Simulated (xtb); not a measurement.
C2H5BFNO, SMILES NB1OC[C@@H]1F. All values are semi-empirical tight-binding results from xtb (GFN2-xTB unless named), good for trends rather than for accurate numbers. The structure is a stationary point at GFN2-xTB. The structure was generated by enumeration; whether it is a known compound was not checked. The values are those of a single conformer.

Computed properties:
| Property | Value |
|---|---|
| orbital gap | 6.26 eV |
| dipole moment | 2.45 D |
| zero-point energy | 50.2 kcal/mol |
| G − E(el) at 298.15 K (modified RRHO) | 31.7 kcal/mol |
| static polarisability (D4 model) | 48.3 bohr³ |
| solvation energy, GFN2-xTB/ALPB(water) | -6.2 kcal/mol |
| solvation energy, GFN2-xTB/ALPB(dmf) | -8.4 kcal/mol |

Computed IR lines (harmonic; lines under 4 % of the strongest left out, lines within 3 cm⁻¹ merged):
ν (cm⁻¹): 485 (m), 525 (m), 555 (m), 828 (w), 908 (w), 1025 (w), 1049 (w), 1090 (m), 1116 (w), 1133 (w), 1148 (w), 1251 (w), 1432 (m), 1532 (vs), 2936 (w), 2960 (m), 2972 (w) (against the strongest line: vs over 80 %, s over 45 %, m over 15 %, w over 4 %, vw less)
